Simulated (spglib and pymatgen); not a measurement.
Ag$_{2}$PHO$_{4}$: one structure

The cell below is in an arbitrary setting: basis, origin, orientation and order of atoms are not standard.

```cif
data_H3Ag6O12P3
_chemical_formula_sum 'Ag6 H3 O12 P3'
_space_group_name_H-M_alt 'P 1'
_space_group_IT_number 1
_cell_length_a 11.04972
_cell_length_b 11.04972
_cell_length_c 6.28262
_cell_angle_alpha 55.349
_cell_angle_beta 106.516
_cell_angle_gamma 58.997
loop_
_space_group_symop_operation_xyz
  'x, y, z'
loop_
_atom_site_label
_atom_site_type_symbol
_atom_site_fract_x
_atom_site_fract_y
_atom_site_fract_z
_atom_site_occupancy
Ag1 Ag 0.82723 0.11274 0.39759 1
Ag2 Ag 0.59899 0.00764 0.27444 1
Ag3 Ag 0.54894 0.72436 0.83601 1
Ag4 Ag 0.15558 0.45105 0.10933 1
Ag5 Ag 0.82723 0.44607 0.83601 1
Ag6 Ag 0.54894 0.39103 0.56270 1
H1 H 0.11065 0.32932 0.74783 1
H2 H 0.03216 0.07447 0.92420 1
H3 H 0.11065 0.66265 0.33601 1
O1 O 0.15681 0.20020 0.42682 1
O2 O 0.02317 0.02376 0.14135 1
O3 O 0.48229 0.70730 0.24520 1
O4 O 0.94421 0.76938 0.05386 1
O5 O 0.28607 0.09419 0.99195 1
O6 O 0.61435 0.90857 0.71845 1
O7 O 0.02317 0.14317 0.68007 1
O8 O 0.48229 0.54139 0.95358 1
O9 O 0.61435 0.07599 0.87651 1
O10 O 0.15681 0.69945 0.79552 1
O11 O 0.28607 0.54694 0.61817 1
O12 O 0.94421 0.55546 0.53068 1
P1 P 0.77659 0.83004 0.04084 1
P2 P 0.23843 0.03487 0.83601 1
P3 P 0.23843 0.70154 0.63119 1
```

Question: Reduce this cell to its standard setting and name the space group.

Answer: Trigonal, point group 32, Pearson symbol hP24; the primitive cell holds 24 atoms. Sites, in one of the equivalent choices of origin:

Space group P3₁12 (No. 151); a = b = 6.283 Å, c = 9.090 Å, α = β = 90.00°, γ = 120.00°

```csv
atom,site,symmetry,x,y,z
Ag,3a,..2,0.1522,0.0761,0.0000
Ag,3a,..2,0.2022,0.4044,0.6667
H,3b,..2,0.6405,0.2810,0.1667
P,3a,..2,0.5127,0.0254,0.6667
O,6c,1,0.1368,0.7311,0.0837
O,6c,1,0.4651,0.2720,0.2264
```

Structure: Materials Project mp-707138, relaxed with DFT. Analysis: spglib and pymatgen, 0.01 Å.
